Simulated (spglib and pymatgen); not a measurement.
YScS2 in R-3m

Space group R-3m, hexagonal axes (No. 166); a = b = 3.801 Å, c = 18.627 Å, α = β = 90.00°, γ = 120.00°

```json
[
 {"atom": "Y", "site": "3b", "symmetry": "-3m", "x": "0.0000", "y": "0.0000", "z": "0.5000"},
 {"atom": "Sc", "site": "3a", "symmetry": "-3m", "x": "0.0000", "y": "0.0000", "z": "0.0000"},
 {"atom": "S", "site": "6c", "symmetry": "3m", "x": "0.0000", "y": "0.0000", "z": "0.2551"}
]
```

### Question
Describe the stacking of atomic layers parallel to (110) and the surface mesh of an ideal cut.

### Answer
Surface mesh 6.583 Å × 6.585 Å, angle 109.5°, area 40.87 Å². The stacking repeats (up to a lateral shift) every 1.900 Å. Layers (atoms within 0.1 Å grouped), per mesh:

| layer | height (Å) | atoms | gap to next (Å) |
|---|---|---|---|
| 1 | 0.00 | Y S2 Sc | 1.90 |

Coordinates from mp-1215915 of the Materials Project (computed, not measured). By spglib and pymatgen, symprec 0.01 Å.
